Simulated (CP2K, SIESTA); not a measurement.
A CP2K input for a self-consistent single point of La2O3 (P1, 5 atoms in the cell) (DFT PBEsol, GPW, DZVP-MOLOPT-SR-GTH basis, GTH-PBE potentials (GTH_POTENTIALS)):

```
&GLOBAL
  PROJECT bulk
  RUN_TYPE ENERGY_FORCE
  PRINT_LEVEL MEDIUM
&END GLOBAL
&FORCE_EVAL
  METHOD Quickstep
  STRESS_TENSOR ANALYTICAL
  &DFT
    BASIS_SET_FILE_NAME BASIS_MOLOPT
    BASIS_SET_FILE_NAME BASIS_MOLOPT_UCL
    POTENTIAL_FILE_NAME GTH_POTENTIALS
    &QS
      METHOD GPW
      EPS_DEFAULT 1E-10
    &END QS
    &MGRID
      CUTOFF 500
      REL_CUTOFF 50
      NGRIDS 5
    &END MGRID
    &SCF
      SCF_GUESS ATOMIC
      EPS_SCF 1E-6
      MAX_SCF 100
      ADDED_MOS 8
      &DIAGONALIZATION
        ALGORITHM STANDARD
      &END DIAGONALIZATION
      &MIXING
        METHOD BROYDEN_MIXING
        ALPHA 0.2
        NBUFFER 12
        BETA 1.5
      &END MIXING
      &SMEAR ON
        METHOD FERMI_DIRAC
        ELECTRONIC_TEMPERATURE [K] 580.23
      &END SMEAR
    &END SCF
    &KPOINTS
      SCHEME MONKHORST-PACK 4 4 6
      GAMMA_CENTERED T
    &END KPOINTS
    &XC
      &XC_FUNCTIONAL
        &PBE
          PARAMETRIZATION PBESOL
        &END PBE
      &END XC_FUNCTIONAL
    &END XC
    &PRINT
      &MO
        EIGENVALUES T
        OCCUPATION_NUMBERS T
        NDIGITS 8
        FILENAME mo
        &EACH
          QS_SCF 0
        &END EACH
        ADD_LAST NUMERIC
      &END MO
      &MULLIKEN ON
      &END MULLIKEN
    &END PRINT
  &END DFT
  &SUBSYS
    &CELL
      ABC 6.24286500 6.24286503 3.22409200
      ALPHA_BETA_GAMMA 90.00000000 90.00000000 119.99999457
      PERIODIC XYZ
    &END CELL
    &COORD
      SCALED
      La       0.33774500     0.67016400     0.50523100
      La       0.66269100     0.32540300     0.50003000
      O        0.49687400     0.49494200     0.00049600
      O        0.50697000     0.00445700    -0.00572400
      O       -0.00427900     0.50503400    -0.00003300
    &END COORD
    &KIND La
      BASIS_SET DZVP-MOLOPT-SR-GTH-q11
      POTENTIAL GTH-PBE-q11
    &END KIND
    &KIND O
      BASIS_SET DZVP-MOLOPT-SR-GTH-q6
      POTENTIAL GTH-PBE-q6
    &END KIND
  &END SUBSYS
  &PRINT
    &FORCES ON
    &END FORCES
    &STRESS_TENSOR ON
    &END STRESS_TENSOR
  &END PRINT
&END FORCE_EVAL
```

Give the SIESTA input for the same structure, mesh, smearing and functional.

This is the input that was run; spellings and numerical settings could be chosen otherwise.

```
# files in the folder: La.psml O.psml (PseudoDojo PBEsol standard)
SystemName  La2O3
SystemLabel La2O3

NumberOfAtoms                5
NumberOfSpecies              2
%block ChemicalSpeciesLabel
  1 57 La
  2 8 O
%endblock ChemicalSpeciesLabel
LatticeConstant              1.0 Ang
%block LatticeVectors
     6.242865000    0.000000000    0.000000000
    -3.121432000    5.406480000    0.000000000
     0.000000000    0.000000000    3.224092000
%endblock LatticeVectors
AtomicCoordinatesFormat      Bohr
%block AtomicCoordinatesAndAtomicSpecies
     0.031416857    6.846909104    3.078196097  1
     5.898528977    3.324566469    3.046508220  1
     2.942283747    5.056706844    0.003021955  2
     5.954589468    0.045536128   -0.034874334  2
    -3.029500279    5.159814452   -0.000201057  2
%endblock AtomicCoordinatesAndAtomicSpecies

XC.functional                GGA
XC.authors                   PBEsol
PAO.BasisSize                DZP
PAO.EnergyShift              0.01 Ry
MeshCutoff                   400 Ry
%block kgrid.MonkhorstPack
    4   0   0  0.0
    0   4   0  0.0
    0   0   6  0.0
%endblock kgrid.MonkhorstPack
OccupationFunction           FD
ElectronicTemperature        580.23 K

MaxSCFIterations             150
SCF.Mixer.Method             Broyden
SCF.Mixer.Weight             0.25
SCF.Mixer.History            6
SCF.DM.Tolerance             1.0E-04
Diag.ParallelOverK           true
WriteForces                  true
```

Basis settings and potentials, where a program has them, do not carry over. This input uses DFT, GGA PBEsol, numerical atomic orbitals DZP, PseudoDojo PBEsol standard norm-conserving potentials (rewritten from UPF to PSML).

The starting cell comes from a database of computed structures (which also holds hypothetical and non-ambient phases and stackings), without a prior relaxation at this level. Its atoms were displaced at random from the sites of space group no. 150. For this run, on top of that: lattice scaled by 0.98.
